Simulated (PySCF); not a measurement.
Gas-phase reaction: 5 SiH + 3 C2H6 = 3 vinylsilane + Si2H5

Method: PySCF energies (xtb for GFN2) plus ideal-gas RRHO corrections (1 bar). † marks an energy on the PBE0/def2-TZVP geometry and frequencies; other levels use their own. CCSD(T) freezes the core. 6-31G* has spherical d functions here. Open shells (unrestricted): SiH (multiplicity 2), Si2H5 (multiplicity 2); the rest are closed-shell singlets. GFN2 has no spin-polarisation term. Spin-orbit splitting is ignored; it lowers the true energy and changes the entropy of SiH. B3LYP is the form with VWN-RPA correlation. Si2H5: computed as isolated molecules; such fragments, hydroxides, amides, oligomers or adducts are transient or little studied in the gas. CCSD(T) isn't extrapolated to the basis-set limit. Warning, large T1 diagnostic: SiH (CCSD(T)/def2-TZVPP†).

```tsv
level	ΔH°(298 K), kJ
B3LYP/6-31G*	-968
BLYP/def2-TZVP†	___
CCSD(T)/def2-SVP†	___
CCSD(T)/def2-TZVPP†	-1059
GFN2-xTB	___
HF/6-31G*	-799
M06-2X/def2-TZVP†	-1081
PBE/def2-SVP	-1068
PBE/def2-TZVP†	___
PBE0/def2-TZVP	-1075
```

Question: Some entries are withheld; supply them.

Answer: 
- BLYP/def2-TZVP†, ΔH°(298 K), kJ: -1012
- CCSD(T)/def2-SVP†, ΔH°(298 K), kJ: -978
- GFN2-xTB, ΔH°(298 K), kJ: -1151
- PBE/def2-TZVP†, ΔH°(298 K), kJ: -1077
